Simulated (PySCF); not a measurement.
Si(Br)(OH)3 (BrH3O3Si), SMILES O[Si](Br)(O)O.

Geometry: PBE-D3(BJ)/def2-SVP. One conformer was computed; it need not be the lowest.

Two levels are set side by side: TDDFT-PBE/def2-SVPD (PySCF) and TDDFT-LC-ωPBE/def2-SVPD (PySCF). Vertical, same geometry. The lowest singlet is HOMO→LUMO 99 % with PBE and HOMO→LUMO 57 %, HOMO→LUMO+6 14 %, HOMO→LUMO+1 13 %, HOMO→LUMO+7 12 % with the other functional; states are paired by order. Differences are taken from unrounded values.

```json
[
 {"quantity": "lowest singlet excitation (eV)", "TDDFT-LC-ωPBE": "7.67"},
 {"quantity": "lowest triplet excitation (TDA) (eV)", "TDDFT-LC-ωPBE": "7.14"},
 {"quantity": "first bright state (f over 0.05) (eV)", "TDDFT-LC-ωPBE": "8.77"},
 {"quantity": "its oscillator strength", "TDDFT-LC-ωPBE": "0.19"}
]
```

### Question
What does TDDFT-PBE give, and how far is it from TDDFT-LC-ωPBE? (Estimate from the structure and the level; the computed values follow.)

### Answer

| quantity | TDDFT-PBE | TDDFT-PBE minus TDDFT-LC-ωPBE |
|---|---|---|
| lowest singlet excitation (eV) | 6.11 | -1.56 |
| lowest triplet excitation (TDA) (eV) | 5.92 | -1.22 |
| first bright state (f over 0.05) (eV) | 6.95 | -1.83 |
| its oscillator strength | 0.07 | -0.13 |

Functionals without exact exchange tend to place singlet excitations lower, as here. Differences between two approximate levels are no errors against the true value.

Rough cost on one machine, each run with all the roots and properties that it gave: TDDFT-LC-ωPBE against TDDFT-PBE about 6 times.
